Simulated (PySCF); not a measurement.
Gas-phase reaction: 2 WF4NH + 4 HF → 2 WF6 + 3 H2 + N2

Energies from PySCF, thermal terms from the rigid-rotor harmonic-oscillator model, ideal gas at 1 bar. † marks an energy on the PBE0/def2-TZVP geometry and frequencies. All species are closed-shell singlets. W: scalar-relativistic def2 core potential, no spin-orbit coupling. WF4NH: computed as isolated molecules; such fragments, hydroxides, amides, oligomers or adducts are transient or little studied in the gas.

LDA/def2-TZVP† gives ΔH°(298 K) = -173 kJ.

Question: What do HF/def2-TZVP†, M06-2X/def2-TZVP†, ωB97M-V/def2-TZVP† give?

Answer: HF/def2-TZVP†: -162 kJ; M06-2X/def2-TZVP†: -127 kJ; ωB97M-V/def2-TZVP†: -187 kJ. For scale, ΔH°(298 K) is -173 kJ at this level, -187 kJ at ωB97M-V/def2-TZVP†, and runs from -716 to -57 kJ over the 17 levels computed.
